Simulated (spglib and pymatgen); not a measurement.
Simulated powder pattern, Fe Kα, λ = 1.93735 Å (kinematic, ideal powder, no thermal factors, no anomalous dispersion; the 14 strongest lines at most, above 1 %, up to 2θ = 90°):

| 2θ (°) | I/Imax (%) |
|---|---|
| 17.54 | 12 |
| 30.62 | 38 |
| 35.52 | 12 |
| 39.87 | 100 |
| 41.90 | 46 |
| 54.45 | 9.4 |
| 56.07 | 14 |
| 60.75 | 16 |
| 69.56 | 8.2 |
| 70.99 | 17 |
| 72.39 | 6.7 |
| 72.40 | 9.7 |
| 75.16 | 34 |
| 85.99 | 11 |

Task: Which structure gives this pattern?
A) MgSe, F-43m (No. 216), a = b = c = 5.9379 Å, α = β = γ = 90.00°
B) Pm2Mg, I4/mmm (No. 139), a = b = 3.8314 Å, c = 12.7033 Å, α = β = γ = 90.00°
C) PmAs3, I4/mmm (No. 139), a = b = 4.1346 Å, c = 10.1261 Å, α = β = γ = 90.00°
D) Pm2Se3, Pnma (No. 62), a = 11.4126 Å, b = 4.1422 Å, c = 11.1556 Å, α = β = γ = 90.00°

Result: B, Pm2Mg, I4/mmm (No. 139), a = b = 3.8314 Å, c = 12.7033 Å, α = β = γ = 90.00°

Other candidates: PmAs3, DFT-relaxed, Materials Project mp-1186535; MgSe, DFT-relaxed, Materials Project mp-13031; Pm2Se3, DFT-relaxed, Materials Project mp-1232181.

The structure is the DFT-relaxed one (GGA, GGA+U or r2SCAN) of Materials Project entry mp-977264. By spglib and pymatgen, symprec 0.01 Å.
